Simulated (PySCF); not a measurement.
Gas-phase reaction: 2 InCl₃ + H₂ ⇌ 2 InHCl₂ + Cl₂

Computed with PySCF and rigid-rotor harmonic-oscillator thermochemistry at 1 bar. † marks an energy on the PBE0/def2-TZVP geometry and frequencies. CCSD(T) freezes the core. All species are closed-shell singlets. In: scalar-relativistic def2 core potential, no spin-orbit coupling. InHCl₂: computed as isolated molecules; such fragments, hydroxides, amides, oligomers or adducts are transient or little studied in the gas. CCSD(T) isn't extrapolated to the basis-set limit.

CCSD(T)/def2-SVP† gives ΔH°(298 K) = 371 kJ.

Q: What do ωB97X-V/def2-TZVP†, M06-2X/def2-TZVP†, HF/def2-TZVP† give?

A: ωB97X-V/def2-TZVP†: 340 kJ; M06-2X/def2-TZVP†: 362 kJ; HF/def2-TZVP†: 364 kJ. For scale, ΔH°(298 K) is 371 kJ at this level, 337 kJ at ωB97M-V/def2-TZVP†, and runs from 278 to 395 kJ over the 18 levels computed.
